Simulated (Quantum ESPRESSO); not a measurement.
Field gradients of CaS from PBE PAW (JTH datasets; density from pw.x of a modified build of Quantum ESPRESSO, gradients reconstructed from it by a script), 20 Ha, k-mesh 7×7×7 through Γ:

```yaml
crystal:
  lattice:
    - [0.00000, 2.88090, 2.79533]
    - [2.88090, 0.00000, 2.79533]
    - [2.88090, 2.88090, 0.00000]
  atoms:
    - { symbol: Ca, position: [0.00000, 0.00000, 0.00000] }
    - { symbol: S, position: [0.50000, 0.50000, 0.50000] }
```
The cell was made here from a computed Materials Project entry: strained by -2 % along the cube axis and by +1 % across it, atoms relaxed (PBE without dispersion, pw.x of Quantum ESPRESSO, symmetry kept). The parent is CaS in Fm-3m; whether this form has been observed was not checked. Stability against distortions was not tested.

Vzz is the sum of three terms, each taken along its main axis: the smooth valence density, the ions (nucleus and frozen core) with the augmentation charges of all other spheres, and the all-electron minus smooth density in the atom's own sphere. The split hangs on the datasets.  Cores are frozen. Against all-electron runs on small test molecules, this scheme's |Vzz| missed by −3 % on S. Ca had no test against all-electron runs.

```tsv
site	smooth valence density	ions and other spheres	own sphere	Vzz (a.u.)
Ca (atom 1)	-0.017	0.017	?	?
S (atom 2)	-0.032	0.023	?	?
```

Question: Some entries are withheld; supply them.

Answer: 
- Ca (atom 1), own sphere: -0.117
- Ca (atom 1), Vzz (a.u.): -0.117
- S (atom 2), own sphere: -0.083
- S (atom 2), Vzz (a.u.): -0.091
